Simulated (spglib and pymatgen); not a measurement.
Total pair distribution g(r) of the ideal crystal, all pairs weighted alike, broadened by a Gaussian of σ = 0.08 Å:

```
r (Å) | g(r)
      1.4 |  0.00
      1.5 | # 0.04
      1.6 | ######### 0.67
      1.7 | ############################## 2.33
      1.8 | ###################### 1.70
      1.9 | ### 0.26
      2.0 |  0.01
      2.1 |  0.02
      2.2 | #### 0.33
      2.3 | ################ 1.27
      2.4 | ################## 1.38
      2.5 | ################# 1.33
      2.6 | ############ 0.92
      2.7 | ########### 0.86
      2.8 | ################ 1.26
      2.9 | ################ 1.22
      3.0 | ############## 1.10
      3.1 | ####################### 1.75
      3.2 | ############## 1.11
      3.3 | ######## 0.61
      3.4 | ########### 0.87
      3.5 | ########### 0.88
      3.6 | ######### 0.71
      3.7 | ######## 0.64
      3.8 | ########## 0.75
      3.9 | ####################### 1.79
      4.0 | #################### 1.57
      4.1 | ##### 0.37
      4.2 | # 0.08
      4.3 | ####### 0.51
      4.4 | ################### 1.49
      4.5 | ####################### 1.77
      4.6 | ################## 1.41
      4.7 | ################### 1.49
      4.8 | ################# 1.31
      4.9 | ############ 0.97
      5.0 | ########## 0.81
      5.1 | ####### 0.58
      5.2 | ####### 0.56
      5.3 | ######### 0.73
      5.4 | ################## 1.42
      5.5 | #################### 1.52
      5.6 | ############# 1.01
      5.7 | ###### 0.48
      5.8 | ### 0.26
      5.9 | ####### 0.56
      6.0 | ####################### 1.79
```

Question: Which structure gives this pair distribution?
A. YbVO4, I4₁/amd, origin choice 1 (No. 141), a = b = 7.2851 Å, c = 6.4138 Å, α = β = γ = 90.00°
B. Yb2V2O7, Fd-3m, origin choice 1 (No. 227), a = b = c = 10.0254 Å, α = β = γ = 90.00°
C. YbVO3, Pnma (No. 62), a = 5.4593 Å, b = 7.5548 Å, c = 5.2726 Å, α = β = γ = 90.00°
D. VOF, P2₁ (No. 4), a = 4.6079 Å, b = 4.6294 Å, c = 9.2332 Å, α = γ = 90.00°, β = 90.16°

Answer: A, YbVO4, I4₁/amd, origin choice 1 (No. 141), a = b = 7.2851 Å, c = 6.4138 Å, α = β = γ = 90.00°

Other candidates: Yb2V2O7, DFT-relaxed, Materials Project mp-18797; YbVO3, DFT-relaxed, Materials Project mp-703673; VOF, DFT-relaxed, Materials Project mp-764900.

Coordinates from mp-18799 of the Materials Project (computed, not measured). By spglib and pymatgen, symprec 0.01 Å.
